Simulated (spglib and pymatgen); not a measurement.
This cell was written in a non-standard basis with a shifted origin.

```
CELL_PARAMETERS angstrom
     -3.66062    -2.36161    -7.94794
      0.37055     8.94373     3.99650
      3.31618    -3.87375     1.37917
ATOMIC_POSITIONS crystal
  Ge 0.06266 0.95644 0.23302
  Ge 0.06266 0.95644 0.73302
  Nb 0.56266 0.21130 0.98788
  Nb 0.56266 0.70158 0.97816
  Sb 0.56266 0.84286 0.61944
  Sb 0.56266 0.07002 0.34660
```

What is the symmetry of this crystal? Give space group, standard cell and sites.

Tetragonal, point group 4/mmm, Pearson symbol tP6; the primitive cell holds 6 atoms. Sites, in one of the equivalent choices of origin:

Space group P4/nmm, origin choice 1 (No. 129); a = 3.7353 Å, b = 3.7353 Å, c = 8.2580 Å, α = 90.00°, β = 90.00°, γ = 90.00°

| atom | site | symmetry | x | y | z |
|---|---|---|---|---|---|
| Nb | 2c | 4mm | 0.5000 | 0.0000 | 0.2451 |
| Ge | 2a | -4m2 | 0.0000 | 0.0000 | 0.0000 |
| Sb | 2c | 4mm | 0.0000 | 0.5000 | 0.3864 |

Coordinates from mp-1018811 of the Materials Project (computed, not measured). Worked out with spglib and pymatgen to 0.01 Å.
